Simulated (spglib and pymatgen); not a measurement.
Space group C2/m (No. 12); a = 18.745 Å, b = 6.250 Å, c = 12.519 Å, α = 90.00°, β = 112.59°, γ = 90.00°

| atom | site | symmetry | x | y | z |
|---|---|---|---|---|---|
| Rb | 4i | m | 0.0048 | 0.0000 | 0.6807 |
| Rb | 4i | m | 0.1716 | 0.5000 | 0.3279 |
| Ce | 4i | m | 0.2981 | 0.0000 | 0.1863 |
| Cu | 8j | 1 | 0.1439 | 0.2537 | 0.0015 |
| Cu | 4g | 2 | 0.0000 | 0.2477 | 0.0000 |
| Te | 8j | 1 | 0.1412 | 0.2540 | 0.5802 |
| Te | 4i | m | 0.2769 | 0.5000 | 0.1020 |
| Te | 4i | m | 0.1164 | 0.0000 | 0.1459 |
| Te | 4i | m | 0.4594 | 0.0000 | 0.1452 |

**Question.** Decompose the zone-centre vibrations into irreducible representations and say which are IR or Raman active.

**Answer.** Point group 2/m, 22 atoms in the primitive cell, 66 modes. Γ = 19Ag + 14Bg + 13Au + 20Bu. Acoustic: Au + 2Bu. IR active: 12Au + 18Bu. Raman active: 19Ag + 14Bg. Silent: none. (Labels as in phonopy's character tables, standard setting.)

**Question.** State what symmetry allows for the dielectric, piezoelectric and elastic tensors.

**Answer.** 
```
Item                                                                                                        Result
------------------------  ----------------------------------------------------------------------------------------
Point group                                                                                                    2/m
Centre of inversion                                                                                            yes
Chiral (Sohncke) group                                                                                          no
Spontaneous polarisation                                                                                 forbidden
Dielectric tensor                                                       4 independent; non-zero ε11, ε22, ε33, ε13
Piezoelectric tensor                                                                                      all zero
Elastic tensor            13 independent; non-zero C11, C12, C13, C15, C22, C23, C25, C33, C35, C44, C46, C55, C66
```

(Cartesian frame: b along y, a along x; Voigt indices.)

Structure: Materials Project mp-581778, relaxed with DFT. (spglib and pymatgen; tolerance 0.01 Å.)
